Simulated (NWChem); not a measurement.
System: C2H2BrCl; SMILES C=C(Cl)Br

Program: NWChem. All runs use the structure optimised with PBE0/def2-SVP. Level: PBE0/def2-SVP with SMD (1 M gas to 1 M solution), gas-phase geometry.

For solvent ethanol:

| Property | Result |
|---|---|
| solvation free energy (kcal/mol) | -3.3 |
| cavity-dispersion-structure term (kcal/mol) | -1.6 |

Question: How do the values read with solvent water instead?

Answer: 
| Item | Result |
|---|---|
| solvation free energy (kcal/mol) | 0.2 |
| cavity-dispersion-structure term (kcal/mol) | 2.0 |
